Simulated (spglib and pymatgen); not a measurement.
Space group I4/mmm (No. 139); a = 5.207 Å, b = 5.207 Å, c = 10.348 Å, α = 90.00°, β = 90.00°, γ = 90.00°

```
atom  site  symmetry       x       y       z
----  ----  --------  ------  ------  ------
Pr      2a     4/mmm  0.0000  0.0000  0.0000
Pm      4d      -4m2  0.0000  0.5000  0.2500
Pm      2b     4/mmm  0.0000  0.0000  0.5000
```

Task: Do the factor-group analysis of the Γ-point phonons.

Result: Point group 4/mmm, 4 atoms in the primitive cell, 12 modes. Γ = B1g + Eg + 3A2u + 3Eu. Acoustic: A2u + Eu. IR active: 2A2u + 2Eu. Raman active: B1g + Eg. Silent: none. (Labels as in phonopy's character tables, standard setting.)

Coordinates from mp-1186526 of the Materials Project (computed, not measured). By spglib and pymatgen, symprec 0.01 Å.
